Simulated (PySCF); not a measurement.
C2H2BFO2, SMILES C1(=O)COB1F.

The structure is a stationary point at B3LYP-D3(BJ)/def2-SVP. The structure was generated by enumeration, and PubChem lists no compound with its InChIKey, so it may never have been made.

Method: PBE/def2-TZVP run with PySCF.

The molecule is in vacuum.

```
Quantity                                                                                                        Value
---------------------------------------------------------------------------------------------  ----------------------
total energy                                                                                       -352.37808 hartree
point group                                                                                                        Cs
highest occupied level                                                                                       -6.06 eV
lowest empty level                                                                                           -3.43 eV
orbital gap                                                                                                   2.63 eV
dipole moment                                                                                                  1.76 D
quadrupole, principal values (traceless, Buckingham form, about the centre of nuclear charge)  -10.31, 4.24, 6.07 D·Å
mean static polarisability                                                                       41.0 bohr³ (6.07 Å³)
polarisability, principal values                                                               29.9, 45.8, 47.2 bohr³
```
